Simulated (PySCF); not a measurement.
Gas-phase reaction: 4 PH₃ → P₄ + 6 H₂

Method: PySCF energies plus ideal-gas RRHO corrections (1 bar). Table values come from the NASA 1993 polynomials. † marks an energy on the PBE0/def2-TZVP geometry and frequencies. All species are closed-shell singlets. The table's entry may be an old estimate for P₄ (not checked at source).

PBE/def2-TZVP† gives ΔH°(298 K) = 28.5 kJ.

**Question.** What does ωB97X-V/def2-TZVP† give, and where does the table lie?

**Answer.** ωB97X-V/def2-TZVP†: 106.1 kJ. Table: 37.2 kJ.
